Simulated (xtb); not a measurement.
B(H)(OH)(SeH) (BH3OSe), SMILES OB[SeH]. All values are semi-empirical tight-binding results from xtb (GFN2-xTB unless named), good for trends rather than for accurate numbers. The structure is a stationary point at GFN2-xTB. Other conformers were not sampled.

Optimised geometry:

Bonded distances (Å): B1–H2 1.168, B1–O3 1.317, B1–Se5 1.946, O3–H4 0.959, Se5–H6 1.448. Bond angles (°): H2–B1–O3 118.3, H2–B1–Se5 117.0, O3–B1–Se5 124.7, B1–O3–H4 120.6, B1–Se5–H6 98.6.
Charge 0, spin multiplicity 1.

Computed properties:
The point group as xtb finds it comes out as Cs. The orbital gap is 4.61 eV, the zero-point energy comes out as 21.0 kcal/mol and the G − E(el) at 298.15 K (modified RRHO) is 3.9 kcal/mol. The static polarisability (D4 model) is 47.1 bohr³. The solvation energy, GFN2-xTB/ALPB(water) is -6.5 kcal/mol and the solvation energy, GFN2-xTB/ALPB(ch2cl2) comes out as -4.4 kcal/mol.

**Question.** Give the atomic charges and the Wiberg bond orders between heavy atoms. (The exact figures need the calculation; the answer reports its results.)

**Answer.** charges (e) B1 0.38, H2 -0.08, O3 -0.42, H4 0.31, Se5 -0.34, H6 0.14. Bond orders B1–O3 1.34, B1–Se5 1.04.
